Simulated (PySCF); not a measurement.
Job for PySCF: D3(BJ) and D4 dispersion corrections on C2H6BBr (SMILES CCBBr), a point of a torsion scan.

```python
from pyscf import gto
from pyscf.dispersion import dftd3, dftd4

mol = gto.M(
    atom='''
    C    -0.65994884    0.85656194   -0.09781566
    C    -0.51542167   -0.66846090   -0.08923858
    B    -0.52523388   -1.40073815    1.30321930
    Br   -0.55649339   -0.47196639    2.91555770
    H    -0.08980225    1.31151753    0.70973410
    H    -1.70254601    1.13608321    0.04876913
    H    -0.32740267    1.27697608   -1.04351194
    H     0.44171274   -0.93126214   -0.56211843
    H    -1.26689809   -1.10819334   -0.75343920
    H    -0.48927879   -2.57291623    1.35433864
    ''',
    basis='def2-svp',
    charge=0, spin=0, verbose=0, max_memory=1800)
d3, d4 = {}, {}
for xc in ['hf', 'pbe', 'blyp', 'revpbe', 'tpss', 'r2scan', 'b3lyp', 'pbe0', 'bhlyp', 'camb3lyp', 'b2plyp']:
    d3[xc] = float(dftd3.DFTD3Dispersion(mol, xc=xc, version='d3bj', atm=False).get_dispersion()['energy'])
    print(f'D3(BJ) {xc:10s} {d3[xc]:14.8f} Eh')
for xc in ['hf', 'pbe', 'blyp', 'revpbe', 'tpss', 'r2scan', 'b3lyp', 'pbe0', 'bhlyp', 'camb3lyp', 'b2plyp']:
    d4[xc] = float(dftd4.DFTD4Dispersion(mol, xc={'camb3lyp': 'cam-b3lyp'}.get(xc, xc), atm=True).get_dispersion()['energy'])
    print(f'D4     {xc:10s} {d4[xc]:14.8f} Eh')
```

It printed:

```
D3(BJ) hf            -0.05627464 Eh
D3(BJ) pbe           -0.00746474 Eh
D3(BJ) blyp          -0.01605650 Eh
D3(BJ) revpbe        -0.01891192 Eh
D3(BJ) tpss          -0.00948210 Eh
D3(BJ) r2scan        -0.00207260 Eh
D3(BJ) b3lyp         -0.01312412 Eh
D3(BJ) pbe0          -0.00650562 Eh
D3(BJ) bhlyp         -0.01031124 Eh
D3(BJ) camb3lyp      -0.00595549 Eh
D3(BJ) b2plyp        -0.00614625 Eh
D4     hf            -0.02480223 Eh
D4     pbe           -0.00687931 Eh
D4     blyp          -0.01531559 Eh
D4     revpbe        -0.02185129 Eh
D4     tpss          -0.00932505 Eh
D4     r2scan        -0.00166202 Eh
D4     b3lyp         -0.01112710 Eh
D4     pbe0          -0.00579532 Eh
D4     bhlyp         -0.00832289 Eh
D4     camb3lyp      -0.00586442 Eh
D4     b2plyp        -0.00481126 Eh
```

The run finished.

Cost: very roughly 0.020 core-seconds.
